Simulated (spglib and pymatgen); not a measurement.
A powder of In(Mo3Se4)2 is trigonal.

Simulated powder pattern, Mo Kα, λ = 0.71073 Å (kinematic, ideal powder, no thermal factors, no anomalous dispersion; the 18 strongest lines at most, above 1 %, up to 2θ = 45°):

| 2θ (°) | I/Imax (%) |
|---|---|
| 5.90 | 74 |
| 8.28 | 18 |
| 8.41 | 18 |
| 13.13 | 31 |
| 13.30 | 28 |
| 14.52 | 31 |
| 14.60 | 39 |
| 17.50 | 31 |
| 17.89 | 49 |
| 18.64 | 39 |
| 18.82 | 16 |
| 19.68 | 100 |
| 20.19 | 26 |
| 21.55 | 17 |
| 22.33 | 28 |
| 25.24 | 36 |
| 29.44 | 24 |
| 35.05 | 18 |

Question: What lattice and cell parameters give these lines?

Answer: Centring R, a = b = 9.6884 Å, c = 12.1617 Å, α = β = 90.00°, γ = 120.00°. Lines: 5.90° (1 0 -1 1), 8.28° (0 1 -1 2), 8.41° (1 1 -2 0), 13.13° (1 1 -2 3)+(2 -1 -1 3), 13.30° (3 -1 -2 1)+(2 1 -3 1), 14.52° (3 -2 -1 2)+(1 2 -3 2), 14.60° (3 0 -3 0), 17.50° (0 1 -1 5), 17.89° (4 -3 -1 1)+(1 3 -4 1), 18.64° (2 1 -3 4)+(3 -1 -2 4), 18.82° (3 1 -4 2)+(4 -1 -3 2), 19.68° (4 -2 -2 3)+(2 2 -4 3), 20.19° (0006), 21.55° (5 -2 -3 1)+(3 2 -5 1), 22.33° (5 -3 -2 2)+(2 3 -5 2), 25.24° (3 2 -5 4)+(5 -2 -3 4), 29.44° (6 0 -6 0), 35.05° (2 2 -4 9)+(4 -2 -2 9). The structure behind the pattern has space group R-3, hexagonal axes (No. 148); the lines alone need not fix it.

The structure is the DFT-relaxed one (GGA, GGA+U or r2SCAN) of Materials Project entry mp-20511. By spglib and pymatgen, symprec 0.01 Å.
